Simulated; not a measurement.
# NiS2 (Vaesite): anisotropy, cost against accuracy

Wanted: the easy axis, the anisotropy energy and the orbital moments of NiS2 (Vaesite), with the cost of each level.

Main program and level: unnamed code; PBE, PAW set soft_2.

## (1) The starting structure

Symmetry: Pa-3, No. 205, cubic system. The conventional cell has a = 5.687 Å, b = 5.687 Å, c = 5.687 Å, α = 90.00°, β = 90.00°, γ = 90.00°. Nearest to Ni lie 6 S at 2.40 Å. S has 1 S at 2.06 Å and 3 Ni at 2.40 Å nearest. Farther neighbours and most contacts between anions are not listed.

The cell of this run holds 12 atoms, 4 of them with a starting moment; values «a cell» refer to the cell of the run in question.

## (2) Collinear start 1: ferro ++++

The order that a run ends on hangs on its start, so several orders are typed and the lowest is carried on. The program's own search can turn an unstable start over.

The input, input.yaml:

```yaml
crystal:
  lattice:
    - [5.6873, 0.0, 0.0]
    - [0.0, 5.6873, 0.0]
    - [0.0, 0.0, 5.6873]
  atoms:
    - { symbol: Ni, position: [0.0, 0.0, 0.0], spin: 2.0 }
    - { symbol: Ni, position: [0.5, 0.0, 0.5], spin: 2.0 }
    - { symbol: Ni, position: [0.5, 0.5, 0.0], spin: 2.0 }
    - { symbol: Ni, position: [0.0, 0.5, 0.5], spin: 2.0 }
    - { symbol: S, position: [0.3955, 0.3955, 0.3955] }
    - { symbol: S, position: [0.1045, 0.6045, 0.8955] }
    - { symbol: S, position: [0.8955, 0.1045, 0.6045] }
    - { symbol: S, position: [0.6045, 0.8955, 0.1045] }
    - { symbol: S, position: [0.6045, 0.6045, 0.6045] }
    - { symbol: S, position: [0.8955, 0.3955, 0.1045] }
    - { symbol: S, position: [0.1045, 0.8955, 0.3955] }
    - { symbol: S, position: [0.3955, 0.1045, 0.8955] }
magnetization:
  spin_polarized: true
kpoints:
  mp_grid: { grid: [4, 4, 4] }
hamiltonian:
  xc: pbe
scf:
  occupations: { method: fermi_dirac, width: 0.05 }
  max_iter: 120
  convergence: { dr2_threshold: 1.0e-08 }
output:
  write_density: true
  write_potential: true
  elf: true
  volumetric_format: npy
```

Run with:

```console
> dft run input.yaml --threads 1 --pin off --max-ram 2560MiB --backend cpu --events-out ev --progress --plain --runs-dir out
```

Numbers of over 12 decimals in the logs are rounded to 6 here.

Output:

```text
Engine: dft, aarch64-unknown-linux-gnu
Pseudopotentials: kind: paw
Pseudopotential: Ni, paw, valence charge 18, recommended cutoff 420 eV (normal), Ni.paw
Pseudopotential: S, paw, valence charge 6, recommended cutoff 420 eV (normal), S.paw
Functional definition: PBE
  parameter kappa = 0.804
  parameter beta = 0.066725
  exchange = pbe_x(kappa = kappa, mu = beta*pi^2/3)
  correlation = pbe_c(beta = beta)
Crystal: 12 atoms, lattice volume = 183.958 Å³
Basis set: ecut = 420 eV, 3695 PW (Γ)
Bands: 77, of which v1, the nominal top of the filled ones, is band 60 counted from 1 (59 counted from 0)
Symmetry: 24 space group operations
Space group: Pa-3 (ITA 205), of the structure as read, at distance tolerance 5.7e-5 Å
Magnetic group: BNS 205.33 (UNI 1535), of the structure as read, at distance tolerance 5.7e-5 Å
k-points: 11 of 64
Non-local potential: Ni, projectors of the file, l = 0: 3, l = 1: 2, l = 2: 3, l = 3: 1
Non-local potential: S, projectors of the file, l = 0: 2, l = 1: 2, l = 2: 2
PAW form: soft (Blöchl's): semilocal exchange-correlation on the pseudo side does not see the compensation charge
PAW one-centre angular grid: Ni, 590 points (default); XC on 64 Gauss nodes
PAW one-centre angular grid: S, 110 points (default); XC on 64 Gauss nodes
Initial density: superposition of atomic densities (chi_scale 0.1, normalization cell, long waves kept (reshape's long-wave potential 0.00 eV rms))
Starting moments: Σ|m| = 8 μB on 4 of 12 sites
Initial wavefunctions: pseudopotential atomic-orbital guess
Functional: x = pbe(κ = 0.804, μ = 0.219515), c = pbe(β = 0.066725)
SCF iter   1: F=—  HF=-30572.412432 eV  |F-HF|=—  |Δ(HF+E_count)|=         —  Δρ=1.16e-1 (↑6.10e-2 ↓1.16e-1)  dr2=9.07e0  dr2_m=1.23e1  M=3.077 μB ∫|m|=3.141 μB  β_m=0.30  ethr=3.10e-3  ⟨swp⟩=6.5  Hψ=6568  notcnv=0  defer=7
Mixer restart at iter 1: flushing history
preconditioner: auto → Kerker (q_TF=auto, 2.541 Å⁻¹)  [metal: Δε(μ)=0.117 eV  Ē_g=8.862 eV  σ=0.050 eV  W_gap=0.46  n_scr=56 (ndim 8)  ℏωp=25.7 eV  f_vac=0.000  D(μ)=7.82/eV (n_scr^D=80)]
spin=Collinear: Kerker preconditioning applied to the charge; magnetization (m = ρ↑ − ρ↓) channel mixes plain (no charge-response kernel on spin).
SCF iter   2: F=—  HF=-30575.870910 eV  |F-HF|=—  |Δ(HF+E_count)|=    3.46e0  Δρ=7.57e-2 (↑5.59e-2 ↓7.57e-2)  dr2=3.55e0  dr2_m=6.74e0  M=2.977 μB ∫|m|=3.055 μB  β_m=0.64  ethr=3.10e-3  ⟨swp⟩=2.0  Hψ=2588  notcnv=0  defer=198
SCF iter   3: F=—  HF=-30579.987754 eV  |F-HF|=—  |Δ(HF+E_count)|=    4.12e0  Δρ=7.25e-2 (↑1.84e-2 ↓7.25e-2)  dr2=1.18e1  dr2_m=1.31e0  M=1.661 μB ∫|m|=1.749 μB  β_m=0.51  ethr=2.96e-3  ⟨swp⟩=2.5  Hψ=2949  notcnv=0  defer=198
SCF iter   4: F=—  HF=-30578.046664 eV  |F-HF|=—  |Δ(HF+E_count)|=    1.94e0  Δρ=7.15e-3 (↑7.15e-3 ↓6.61e-3)  dr2=1.53e-1  dr2_m=1.81e-2  M=1.811 μB ∫|m|=1.886 μB  β_m=0.73  ethr=2.96e-3  ⟨swp⟩=3.0  Hψ=3444  notcnv=0  defer=198
SCF iter   5: F=—  HF=-30578.172616 eV  |F-HF|=—  |Δ(HF+E_count)|=   1.26e-1  Δρ=8.00e-3 (↑4.85e-3 ↓8.00e-3)  dr2=1.84e-1  dr2_m=5.40e-3  M=1.764 μB ∫|m|=1.815 μB  β_m=0.86  ethr=1.28e-4  ⟨swp⟩=2.5  Hψ=2960  notcnv=0  defer=198
SCF iter   6: F=—  HF=-30578.250827 eV  |F-HF|=—  |Δ(HF+E_count)|=   7.82e-2  Δρ=3.96e-3 (↑2.85e-3 ↓3.96e-3)  dr2=5.99e-2  dr2_m=5.74e-4  M=1.785 μB ∫|m|=1.830 μB  β_m=0.92  ethr=1.28e-4  ⟨swp⟩=2.0  Hψ=2206  notcnv=0  defer=198
SCF iter   7: F=—  HF=-30578.245021 eV  |F-HF|=—  |Δ(HF+E_count)|=   5.81e-3  Δρ=5.43e-4 (↑4.63e-4 ↓5.43e-4)  dr2=1.46e-3  dr2_m=4.24e-6  M=1.753 μB ∫|m|=1.798 μB  β_m=0.96  ethr=4.99e-5  ⟨swp⟩=2.0  Hψ=2262  notcnv=0  defer=198
SCF iter   8: F=—  HF=-30578.245155 eV  |F-HF|=—  |Δ(HF+E_count)|=   1.34e-4  Δρ=6.57e-5 (↑5.64e-5 ↓6.57e-5)  dr2=3.14e-5  dr2_m=3.05e-7  M=1.753 μB ∫|m|=1.797 μB  β_m=0.98  ethr=1.22e-6  ⟨swp⟩=2.4  Hψ=2408  notcnv=0  defer=198
SCF iter   9: F=—  HF=-30578.245181 eV  |F-HF|=—  |Δ(HF+E_count)|=   2.58e-5  Δρ=1.65e-5 (↑1.65e-5 ↓1.17e-5)  dr2=1.09e-6  dr2_m=1.02e-7  M=1.754 μB ∫|m|=1.797 μB  β_m=0.99  ethr=2.62e-8  ⟨swp⟩=2.0  Hψ=2391  notcnv=0  defer=198
[...]
SCF 1 converged in 12 iterations: F = -30578.245182 eV  dr2 = 1.25e-9
  greatest PAW one-centre occupation: 1.001 electrons in one spin orbital (limit 2), on the Ni atom at site 1 (counted from 0), in its partial waves of l = 1
Symmetry: 6 space group operations
k-points: 14 of 64
Initial density: read from a saved state, or passed on in memory by an earlier SCF of this step, an earlier step, the calling program or the single point that the run made first
Starting moments: Σ|m| = 8 μB on 4 of 12 sites; this step starts from the density that it was given
Initial wavefunctions: those read from a saved state, or passed on in memory by an earlier step or the calling program
[...]
preconditioner: auto → Kerker (q_TF=auto, 2.541 Å⁻¹)  [metal: Δε(μ)=0.058 eV  Ē_g=9.010 eV  σ=0.050 eV  W_gap=0.27  n_scr=56 (ndim 8)  ℏωp=25.7 eV  f_vac=0.000  D(μ)=8.31/eV (n_scr^D=80)]
spin=Collinear: Kerker preconditioning applied to the charge; magnetization (m = ρ↑ − ρ↓) channel mixes plain (no charge-response kernel on spin).
[...]
this SCF's setup event announced max_iter 4: a cap that the engine derives, which gives way to 108 iterations because this look along open shells stands lower than the state that it set out from. From here on the SCF can send more iterations than it announced.
SCF iter   5: F=—  HF=-30578.302753 eV  |F-HF|=—  |Δ(HF+E_count)|=   5.65e-6  Δρ=4.54e-5 (↑1.72e-5 ↓4.54e-5)  dr2=4.31e-6  dr2_m=4.93e-7  M=1.019 μB ∫|m|=2.938 μB  ethr=5.30e-7  ⟨swp⟩=1.0  Hψ=4460  notcnv=0
SCF iter   6: F=—  HF=-30578.302753 eV  |F-HF|=—  |Δ(HF+E_count)|=   1.30e-7  Δρ=9.45e-6 (↑9.45e-6 ↓2.62e-6)  dr2=1.52e-7  dr2_m=2.18e-8  M=1.020 μB ∫|m|=2.940 μB  ethr=5.59e-9  ⟨swp⟩=1.0  Hψ=4543  notcnv=0
SCF iter   7: F=—  HF=-30578.302753 eV  |F-HF|=—  |Δ(HF+E_count)|=   6.86e-9  Δρ=3.92e-6 (↑2.77e-6 ↓3.92e-6)  dr2=5.82e-8  dr2_m=2.88e-9  M=1.020 μB ∫|m|=2.940 μB  ethr=2.01e-10  ⟨swp⟩=1.0  Hψ=4525  notcnv=0
SCF iter   8: F=-30578.302753 eV  HF=-30578.302753 eV  |F-HF|=3.17e-10  |Δ(HF+E_count)|=   2.35e-9  Δρ=5.47e-7 (↑5.47e-7 ↓4.28e-7)  dr2=3.38e-10  dr2_m=3.00e-10  M=1.020 μB ∫|m|=2.941 μB  ethr=8.33e-12  ⟨swp⟩=1.1  Hψ=4428  notcnv=0
SCF iter   9: F=-30578.302753 eV  HF=-30578.302753 eV  |F-HF|=2.80e-10  |Δ(HF+E_count)|=  7.28e-12  Δρ=5.36e-7 (↑5.36e-7 ↓4.30e-7)  dr2=3.26e-10  dr2_m=2.97e-10  M=1.020 μB ∫|m|=2.941 μB  ethr=1.00e-12  ⟨swp⟩=1.4  Hψ=6113  notcnv=0
SCF 2 converged in 9 iterations: F = -30578.302753 eV  dr2 = 3.26e-10
  greatest PAW one-centre occupation: 1.001 electrons in one spin orbital (limit 2), on the Ni atom at site 0 (counted from 0), in its partial waves of l = 1
iter 1 solved again at ethr=1.00e-12 eV; its pass at ethr=3.10e-3 eV (dr2=3.14e-10 eV) is discarded
SCF iter   1: F=—  HF=-30578.302753 eV  |F-HF|=—  |Δ(HF+E_count)|=         —  Δρ=5.34e-7 (↑5.34e-7 ↓4.31e-7)  dr2=3.25e-10  dr2_m=2.96e-10  M=1.020 μB ∫|m|=2.941 μB  β_m=0.30  ethr=1.00e-12  ⟨swp⟩=2.8  Hψ=8265  notcnv=0  defer=3
preconditioner: auto → Kerker (q_TF=auto, 2.541 Å⁻¹)  [metal: Δε(μ)=0.052 eV  Ē_g=9.036 eV  σ=0.050 eV  W_gap=0.24  n_scr=56 (ndim 8)  ℏωp=25.7 eV  f_vac=0.000  D(μ)=6.46/eV (n_scr^D=56)]
spin=Collinear: Kerker preconditioning applied to the charge; magnetization (m = ρ↑ − ρ↓) channel mixes plain (no charge-response kernel on spin).
iter 2 met the thresholds in force, and the SCF goes on: an eigenvalue changes by 0.28 meV, over its tolerance of 0.16 meV (output.eigenvalues, Limitations)
SCF iter   2: F=-30578.302753 eV  HF=-30578.302753 eV  |F-HF|=1.94e-9  |Δ(HF+E_count)|=  2.18e-11  Δρ=6.76e-7 (↑6.14e-7 ↓6.76e-7)  dr2=2.14e-9  dr2_m=3.04e-10  M=1.020 μB ∫|m|=2.941 μB  β_m=0.33  ethr=1.00e-12  ⟨swp⟩=6.8  Hψ=5852  notcnv=0  recentre
SCF iter   3: F=-30578.302753 eV  HF=-30578.302753 eV  |F-HF|=1.49e-10  |Δ(HF+E_count)|=  4.73e-11  Δρ=5.09e-7 (↑5.09e-7 ↓2.27e-7)  dr2=1.65e-10  dr2_m=1.94e-10  M=1.020 μB ∫|m|=2.941 μB  ethr=1.00e-12  ⟨swp⟩=1.0  Hψ=4471  notcnv=0
SCF 3 converged in 3 iterations: F = -30578.302753 eV  dr2 = 1.65e-10
SCF converged after 3 iterations
an eigenvalue changed by more than its tolerance at an iteration that met the thresholds in force, so the SCF went on 1 time: the last check found none over its tolerance
Magnetization: 1.0201 μB (60.5100 up, 59.4900 down)
Absolute magnetization: 2.9427 μB (∫|ρ↑−ρ↓|, with the PAW one-centre terms)
Spin contamination: 0.8630 ħ² per cell (⟨S²⟩ above its minimum at these occupations)
Per-site moments (μB) at R_I (Å): [(-0.782338, 0.990508), (0.516786, 0.990508), (0.516786, 0.990508), (0.516786, 0.990508), (0.042289, 0.849253), (0.011194, 0.849253), (0.011194, 0.849253), (0.011194, 0.849253), (0.042289, 0.849253), (0.011194, 0.849253), (0.011194, 0.849253), (0.011194, 0.849253)]
Free energy (F): -30578.302753 eV
Harris-Foulkes:  -30578.302753 eV  (|F-HF|=1.49e-10)
Internal energy: -30578.247881 eV  (E = F + TS)
E sigma→0 (E₀):  -30578.275317 eV
Entropy (-TS):   -0.054871 eV (-4.573 meV/atom)
Fermi energy:    10.811269 eV
--- Per-component energies (eV) ---
  E_band       = -1533.327788
  E_kinetic    = 1979.508279
  E_local      = -19858.031067  (includes V_loc(G=0)·N_el)
  E_nonlocal   = 2791.679284
  E_hartree    = 8426.043403
  E_xc         = -1111.511253
  E_vxc        = -1131.448878  (∫ρ·V_xc dr)
  E_paw        = -11335.894801  (= ΣΔE_a)
  E_vpaw       = -2167.124370  (= ΣTr[D̂ρ^β])
  E_aug_tail   = 0.001936  (compensation charges beyond the density's cutoff)
  E_ewald      = -11470.043664
  E_smearing   = -0.054871  (= −TS)
  E_closure    = 0.000000  (closes the sum)
  Σ components = -30578.302753   (vs F -30578.302753, Δ=0.00e0)
--- Band table (eV; the first three rows and the last of 28) ---
  k-point 0 ↑: bands = [... 56 lower, 9.8973, 10.0949, 10.0949, 11.7061, 11.7927, 11.7927, 11.9335, 12.3724, ... 13 higher]
  k-point 1 ↑: bands = [... 56 lower, 9.8909, 10.0889, 10.1434, 11.2478, 11.3681, 11.5825, 11.7572, 12.2250, ... 13 higher]
  k-point 2 ↑: bands = [... 56 lower, 9.9452, 10.2111, 10.4403, 10.6677, 10.6857, 11.1148, 11.7878, 12.0186, ... 13 higher]
  k-point 13 ↓: bands = [... 56 lower, 9.6624, 9.6624, 10.2220, 10.3367, 10.7826, 10.7826, 10.9784, 10.9784, ... 13 higher]
```

Wall time 4.5 min (1 thread of Arm Neoverse V1, shared host); peak memory 1.3 GiB.

Reading the cycles: dr2 is the Hartree energy of the density residual (eV), the measure of convergence; HF is the Harris–Foulkes estimate of the energy, which meets the free energy F at convergence.

It ends ferrimagnetic, with 0.782 μB on the largest site.

## (3) Collinear start 2: antiferro ++--

input.yaml, the sections that differ from step 2:

```yaml
crystal:
  lattice:
    - [5.6873, 0.0, 0.0]
    - [0.0, 5.6873, 0.0]
    - [0.0, 0.0, 5.6873]
  atoms:
    - { symbol: Ni, position: [0.0, 0.0, 0.0], spin: 2.0 }
    - { symbol: Ni, position: [0.5, 0.0, 0.5], spin: 2.0 }
    - { symbol: Ni, position: [0.5, 0.5, 0.0], spin: -2.0 }
    - { symbol: Ni, position: [0.0, 0.5, 0.5], spin: -2.0 }
    - { symbol: S, position: [0.3955, 0.3955, 0.3955] }
    - { symbol: S, position: [0.1045, 0.6045, 0.8955] }
    - { symbol: S, position: [0.8955, 0.1045, 0.6045] }
    - { symbol: S, position: [0.6045, 0.8955, 0.1045] }
    - { symbol: S, position: [0.6045, 0.6045, 0.6045] }
    - { symbol: S, position: [0.8955, 0.3955, 0.1045] }
    - { symbol: S, position: [0.1045, 0.8955, 0.3955] }
    - { symbol: S, position: [0.3955, 0.1045, 0.8955] }
# magnetization, kpoints, hamiltonian, scf: as in step 2
# output: removed
```

Output:

```text
[...]
Crystal: 12 atoms, lattice volume = 183.958 Å³
Basis set: ecut = 420 eV, 3695 PW (Γ)
Bands: 77, of which v1, the nominal top of the filled ones, is band 60 counted from 1 (59 counted from 0)
Symmetry: 4 space group operations
[...]
k-points: 30 of 64
[...]
Starting moments: Σ|m| = 8 μB on 4 of 12 sites
[...]
Free energy (F): -30578.323982 eV
[...]
Internal energy: -30578.270842 eV  (E = F + TS)
E sigma→0 (E₀):  -30578.297412 eV
Entropy (-TS):   -0.053140 eV (-4.428 meV/atom)
Fermi energy:    10.821764 eV
[...]
[key lines of the parts left out:]
SCF converged after 15 iterations
Magnetization: 0.0000 μB (60.0000 up, 60.0000 down)
```

The job ended after 90 s (1 thread; peak memory 0.87 GiB).

It ends antiferromagnetic, with 0.693 μB on the largest site.

## (4) Collinear start 3: ferri +++-

Edit input.yaml of step 3 so:

```diff
@@ -8,3 +8,3 @@
     - { symbol: Ni, position: [0.5, 0.0, 0.5], spin: 2.0 }
-    - { symbol: Ni, position: [0.5, 0.5, 0.0], spin: -2.0 }
+    - { symbol: Ni, position: [0.5, 0.5, 0.0], spin: 2.0 }
     - { symbol: Ni, position: [0.0, 0.5, 0.5], spin: -2.0 }
```

Output:

```text
[...]
Crystal: 12 atoms, lattice volume = 183.958 Å³
Basis set: ecut = 420 eV, 3695 PW (Γ)
Bands: 77, of which v1, the nominal top of the filled ones, is band 60 counted from 1 (59 counted from 0)
Symmetry: 6 space group operations
[...]
k-points: 14 of 64
[...]
Starting moments: Σ|m| = 8 μB on 4 of 12 sites
[...]
Free energy (F): -30578.302753 eV
[...]
Internal energy: -30578.247882 eV  (E = F + TS)
E sigma→0 (E₀):  -30578.275317 eV
Entropy (-TS):   -0.054871 eV (-4.573 meV/atom)
Fermi energy:    10.811269 eV
[...]
[key lines of the parts left out:]
SCF converged after 16 iterations
Magnetization: 1.0201 μB (60.5100 up, 59.4900 down)
```

The job ended after 47 s (1 thread; peak memory 0.65 GiB).

It ends ferrimagnetic, with 0.782 μB on the largest site.

## (5) Which start is lowest

```csv
typed order,atoms,final state,energy (meV/atom),largest moment (μB)
ferro ++++,12,ferrimagnetic,1.77,0.78
antiferro ++--,12,antiferromagnetic,0.00,0.69
ferri +++-,12,ferrimagnetic,1.77,0.78
```

The session goes on from the lowest state with moments found, typed antiferro ++--.

Spin moment in the atom's sphere by atom:

```csv
atom,spin moment in the atom's sphere (μB)
Ni1,0.693
Ni2,0.693
Ni3,-0.693
Ni4,-0.693
S5,-0.022
S6,-0.022
S7,0.022
S8,0.022
S9,-0.022
S10,-0.022
S11,0.022
S12,0.022
```

Tables count atoms from 1; parts of the log count from 0.

## (6) Mesh refined

Levels at the Fermi energy are partly filled, so moments and energy differences can hang on the k-mesh, and the state is solved again on a denser one.

Edit input.yaml of step 4 so:

```diff
@@ -6,6 +6,6 @@
   atoms:
-    - { symbol: Ni, position: [0.0, 0.0, 0.0], spin: 2.0 }
-    - { symbol: Ni, position: [0.5, 0.0, 0.5], spin: 2.0 }
-    - { symbol: Ni, position: [0.5, 0.5, 0.0], spin: 2.0 }
-    - { symbol: Ni, position: [0.0, 0.5, 0.5], spin: -2.0 }
+    - { symbol: Ni, position: [0.0, 0.0, 0.0], spin: 0.69 }
+    - { symbol: Ni, position: [0.5, 0.0, 0.5], spin: 0.69 }
+    - { symbol: Ni, position: [0.5, 0.5, 0.0], spin: -0.69 }
+    - { symbol: Ni, position: [0.0, 0.5, 0.5], spin: -0.69 }
     - { symbol: S, position: [0.3955, 0.3955, 0.3955] }
@@ -21,3 +21,3 @@
 kpoints:
-  mp_grid: { grid: [4, 4, 4] }
+  mp_grid: { grid: [7, 7, 7] }
 hamiltonian:
@@ -28 +28,9 @@
   convergence: { dr2_threshold: 1.0e-08 }
+basis:
+  ecutwfc: 420.0
+checkpoint:
+  read: start
+  write: ck
+  compress: false
+  write_wavefunctions: false
+  write_every: 100000
```

Run with:

```console
> dft run input.yaml --threads 2 --pin off --max-ram 5120MiB --backend cpu --events-out ev --progress --plain --runs-dir out
```

Output:

```text
[...]
Free energy (F): -30578.337375 eV
[...]
Internal energy: -30578.286680 eV  (E = F + TS)
E sigma→0 (E₀):  -30578.312027 eV
Entropy (-TS):   -0.050695 eV (-4.225 meV/atom)
Fermi energy:    10.822289 eV
[...]
[key lines of the parts left out:]
SCF converged after 10 iterations
Magnetization: 0.0000 μB (60.0000 up, 60.0000 down)
```

Wall time 1.8 min (2 threads); peak memory 1.7 GiB; 3.5 min of CPU time.

Spin moment in the atom's sphere by atom:

| atom | spin moment in the atom's sphere (μB) |
| --- | --- |
| Ni1 | 0.701 |
| Ni2 | 0.701 |
| Ni3 | -0.701 |
| Ni4 | -0.701 |
| S5 | -0.024 |
| S6 | -0.024 |
| S7 | 0.024 |
| S8 | 0.024 |
| S9 | -0.024 |
| S10 | -0.024 |
| S11 | 0.024 |
| S12 | 0.024 |

The run ends antiferromagnetic, with a net moment of 0 μB a cell.

The folder named start holds the saved collinear state.

(Continued in part 2 of 2.)

[Logs and program files are shortened in this print: banners, set-up blocks, solver, clock and traceback lines can be left out without a mark of their own.]

[Logs are printed without paths, hosts, clocks, repeated set-up lines and the standing remarks that a program may print on its own settings, such as how far it seeks lower states.]

[Hosts, paths, dates, database ids (printed as entryN), source tags and the programs' standing remarks are cut or masked in the printed files.]
